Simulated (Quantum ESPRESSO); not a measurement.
Quantum ESPRESSO run on MgAl2C2 (P-3m1, 5 atoms in the cell): self-consistent single point

Method of the run: PBEsol, GBRV 1.5 ultrasoft (PBESOL) pseudopotentials (plane waves; Quantum ESPRESSO).

The input file:

```fortran
&control
  calculation = 'scf'
  prefix = 'mg(alc)2'
  outdir = './out'
  pseudo_dir = './'
  verbosity = 'high'
  tprnfor = .true.
  tstress = .true.
/
&system
  ibrav = 4
  A = 3.3469110287
  C = 5.7485940000
  nat = 5
  ntyp = 3
  ecutwfc = 40
  ecutrho = 200
  occupations = 'fixed'
  nbnd = 16
/
&electrons
  conv_thr = 1e-8
  mixing_beta = 0.3
/
ATOMIC_SPECIES
Mg    24.3050  mg_pbesol_v1.4.uspp.F.UPF
Al    26.9815  al_pbesol_v1.uspp.F.UPF
C     12.0110  c_pbesol_v1.2.uspp.F.UPF
ATOMIC_POSITIONS crystal
Mg    0.0000000000    0.0000000000    0.0000000000
Al    0.6666666667    0.3333333333    0.3500100000
Al    0.3333333333    0.6666666667    0.6499900000
C     0.3333333333    0.6666666667    0.2700800000
C     0.6666666667    0.3333333333    0.7299200000
K_POINTS automatic
8 8 4  0 0 0
```

Log, with long lists cut:

```
     G-vector sticks info
     --------------------
     sticks:   dense  smooth     PW     G-vecs:    dense   smooth      PW
     Sum         559     439    139                17983    12865    2191

     bravais-lattice index     =            4
     lattice parameter (alat)  =       6.3247  a.u.
     unit-cell volume          =     376.3372 (a.u.)^3
     number of atoms/cell      =            5
     number of atomic types    =            3
     number of electrons       =        24.00
     number of Kohn-Sham states=           16
     kinetic-energy cutoff     =      40.0000  Ry
     charge density cutoff     =     200.0000  Ry
     scf convergence threshold =      1.0E-08
     mixing beta               =       0.3000
     number of iterations used =            8  plain     mixing
     Exchange-correlation= SLA  PW   PSX  PSC
                           (   1   4  10   8   0   0   0)

     crystal axes: (cart. coord. in units of alat)
               a(1) = (   1.000000   0.000000   0.000000 )
               a(2) = (  -0.500000   0.866025   0.000000 )
               a(3) = (   0.000000   0.000000   1.717582 )

     reciprocal axes: (cart. coord. in units 2 pi/alat)
               b(1) = (  1.000000  0.577350 -0.000000 )
               b(2) = (  0.000000  1.154701  0.000000 )
               b(3) = (  0.000000 -0.000000  0.582214 )

     ./mg_pbesol_v1.4.uspp.F.UPF
     Pseudo is Ultrasoft, Zval = 10.0
     Using radial grid of  821 points,  7 beta functions with:
     Q(r) pseudized with  8 coefficients,  rinner =    1.200   1.200   1.200
                                                       1.200   1.200

     ./al_pbesol_v1.uspp.F.UPF
     Pseudo is Ultrasoft + core correction, Zval =  3.0
     Using radial grid of  893 points,  3 beta functions with:
     Q(r) pseudized with  8 coefficients,  rinner =    0.900   0.900   0.900
                                                       0.900   0.900

     ./c_pbesol_v1.2.uspp.F.UPF
     Pseudo is Ultrasoft + core correction, Zval =  4.0
     Using radial grid of  721 points,  4 beta functions with:
     Q(r) pseudized with  8 coefficients,  rinner =    1.100   1.100   1.100

     atomic species   valence    mass     pseudopotential
     Mg               10.00    24.30500     Mg( 1.00)
     Al                3.00    26.98150     Al( 1.00)
     C                 4.00    12.01100     C ( 1.00)

     12 Sym. Ops., with inversion, found

     point group D_3d (-3m)
     there are  6 classes
   Cartesian axes

     site n.     atom                  positions (alat units)
         1        Mg     tau(   1) = (   0.0000000   0.0000000   0.0000000  )
         2        Al     tau(   2) = (   0.5000000   0.2886751   0.6011709  )
         3        Al     tau(   3) = (  -0.0000000   0.5773503   1.1164111  )
         4        C      tau(   4) = (  -0.0000000   0.5773503   0.4638845  )
         5        C      tau(   5) = (   0.5000000   0.2886751   1.2536974  )

   Crystallographic axes

     site n.     atom                  positions (cryst. coord.)
         1        Mg     tau(   1) = (  0.0000000  0.0000000  0.0000000  )
         2        Al     tau(   2) = (  0.6666667  0.3333333  0.3500100  )
         3        Al     tau(   3) = (  0.3333333  0.6666667  0.6499900  )
         4        C      tau(   4) = (  0.3333333  0.6666667  0.2700800  )
         5        C      tau(   5) = (  0.6666667  0.3333333  0.7299200  )

     number of k points=    35
                       cart. coord. in units 2pi/alat
        k(    1) = (   0.0000000   0.0000000   0.0000000), wk =   0.0078125
        k(    2) = (   0.0000000   0.0000000   0.1455535), wk =   0.0156250
        k(    3) = (   0.0000000   0.0000000  -0.2911069), wk =   0.0078125
   [... 32 lines left out ...]

     Dense  grid:    17983 G-vectors     FFT dimensions: (  30,  30,  50)

     Smooth grid:    12865 G-vectors     FFT dimensions: (  25,  25,  45)

     Initial potential from superposition of free atoms

     starting charge      23.6950, renormalised to      24.0000

     Self-consistent Calculation

     iteration #  1     ecut=    40.00 Ry     beta= 0.30
     Davidson diagonalization with overlap

---- Real-time Memory Report at c_bands before calling an iterative solver
           108 MiB given to the printing process from OS
            37 MiB allocation reported by mallinfo(arena+hblkhd)
------------------
     ethr =  1.00E-02,  avg # of iterations =  4.1

     total energy              =    -161.32172597 Ry
     estimated scf accuracy    <       1.03391000 Ry

     iteration #  2     ecut=    40.00 Ry     beta= 0.30
     Davidson diagonalization with overlap

---- Real-time Memory Report at c_bands before calling an iterative solver
           138 MiB given to the printing process from OS
            56 MiB allocation reported by mallinfo(arena+hblkhd)
------------------
     ethr =  4.31E-03,  avg # of iterations =  2.0

     total energy              =    -161.41041748 Ry
     estimated scf accuracy    <       0.08262993 Ry

     iteration #  3     ecut=    40.00 Ry     beta= 0.30
     Davidson diagonalization with overlap

---- Real-time Memory Report at c_bands before calling an iterative solver
           141 MiB given to the printing process from OS
            57 MiB allocation reported by mallinfo(arena+hblkhd)
------------------
     ethr =  3.44E-04,  avg # of iterations =  4.2

     total energy              =    -161.42062359 Ry
     estimated scf accuracy    <       0.01301025 Ry

   [... 6 blocks of this kind left out ...]

     iteration # 10     ecut=    40.00 Ry     beta= 0.30
     Davidson diagonalization with overlap

---- Real-time Memory Report at c_bands before calling an iterative solver
           144 MiB given to the printing process from OS
            60 MiB allocation reported by mallinfo(arena+hblkhd)
------------------
     ethr =  3.03E-09,  avg # of iterations =  2.0

     total energy              =    -161.42138162 Ry
     estimated scf accuracy    <       0.00000006 Ry

     iteration # 11     ecut=    40.00 Ry     beta= 0.30
     Davidson diagonalization with overlap

---- Real-time Memory Report at c_bands before calling an iterative solver
           144 MiB given to the printing process from OS
            60 MiB allocation reported by mallinfo(arena+hblkhd)
------------------
     ethr =  2.61E-10,  avg # of iterations =  2.0

     End of self-consistent calculation

          k = 0.0000 0.0000 0.0000 (  1629 PWs)   bands (ev):

   -66.0437 -33.0168 -33.0007 -33.0007  -4.7543  -2.0920   2.0805   7.6334
     7.6334   8.4884   8.5440   8.5440  12.2378  13.4329  15.4571  15.5664

     occupation numbers
     1.0000   1.0000   1.0000   1.0000   1.0000   1.0000   1.0000   1.0000
     1.0000   1.0000   1.0000   1.0000   0.0000   0.0000   0.0000   0.0000

          k = 0.0000 0.0000 0.1456 (  1600 PWs)   bands (ev):

   -66.0437 -33.0168 -33.0007 -33.0007  -4.6053  -2.5385   2.9652   7.2009
     7.7094   7.7094   8.4498   8.4498  12.8912  13.8780  15.3305  15.3818

     occupation numbers
     1.0000   1.0000   1.0000   1.0000   1.0000   1.0000   1.0000   1.0000
     1.0000   1.0000   1.0000   1.0000   0.0000   0.0000   0.0000   0.0000

   [... 33 blocks of this kind left out ...]

     highest occupied, lowest unoccupied level (ev):     8.7132   10.5164

!    total energy              =    -161.42138164 Ry
     estimated scf accuracy    <          2.4E-09 Ry

     The total energy is the sum of the following terms:
     one-electron contribution =     -97.78747245 Ry
     hartree contribution      =      56.81876693 Ry
     xc contribution           =     -32.67567702 Ry
     ewald contribution        =     -87.77699909 Ry

     convergence has been achieved in  11 iterations

     Forces acting on atoms (cartesian axes, Ry/au):

     atom    1 type  1   force =     0.00000000    0.00000000    0.00000000
     atom    2 type  2   force =     0.00000000   -0.00000000    0.00029915
     atom    3 type  2   force =    -0.00000000   -0.00000000   -0.00029915
     atom    4 type  3   force =    -0.00000000   -0.00000000   -0.00643949
     atom    5 type  3   force =    -0.00000000   -0.00000000    0.00643949

     Total force =     0.009117     Total SCF correction =     0.000045

          total   stress  (Ry/bohr**3)                   (kbar)     P=       35.86
   0.00028977   0.00000000   0.00000000           42.63        0.00        0.00
   0.00000000   0.00028977   0.00000000            0.00       42.63        0.00
   0.00000000   0.00000000   0.00015177            0.00        0.00       22.33

   JOB DONE.
```

The run converged in 11 iterations.

The starting cell comes from a database of computed structures (which also holds hypothetical and non-ambient phases and stackings), without a prior relaxation at this level. Its lattice was rescaled by a random factor within 2.5 % of one. With a pressure of about 4 GPa the cell is away from its equilibrium volume at this level.
